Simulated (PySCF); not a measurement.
(Z)-4-aminobut-2-enenitrile (C₄H₆N₂), SMILES N#C/C=C\CN.

Geometry optimised at B3LYP-D3(BJ)/def2-SVP. The values are those of a single conformer.

Two levels are set side by side: TDDFT-PBE/def2-SVPD (PySCF) and TDDFT-PBE0/def2-SVPD (PySCF). Vertical, same geometry. The lowest singlet is HOMO→LUMO 99 % with PBE and HOMO→LUMO 96 % with the other functional; states are paired by order. Differences are taken from unrounded values.

```json
[
 {"quantity": "lowest singlet excitation (eV)", "TDDFT-PBE0": "4.80"},
 {"quantity": "lowest triplet excitation (TDA) (eV)", "TDDFT-PBE0": "3.60"},
 {"quantity": "first bright state (f over 0.05) (eV)", "TDDFT-PBE0": "6.15"},
 {"quantity": "its oscillator strength", "TDDFT-PBE0": "0.32"}
]
```

Task: What does TDDFT-PBE give, and how far is it from TDDFT-PBE0? (An estimate is asked for; the answer gives what the named calculation found.)

Result: 
```csv
quantity,TDDFT-PBE,TDDFT-PBE minus TDDFT-PBE0
lowest singlet excitation (eV),3.64,-1.16
lowest triplet excitation (TDA) (eV),3.44,-0.17
first bright state (f over 0.05) (eV),5.83,-0.32
its oscillator strength,0.05,-0.27
```

Functionals without exact exchange tend to place singlet excitations lower, as here. Differences between two approximate levels are no errors against the true value.

Rough cost on one machine, each run with all the roots and properties that it gave: TDDFT-PBE0 against TDDFT-PBE about 3 times.
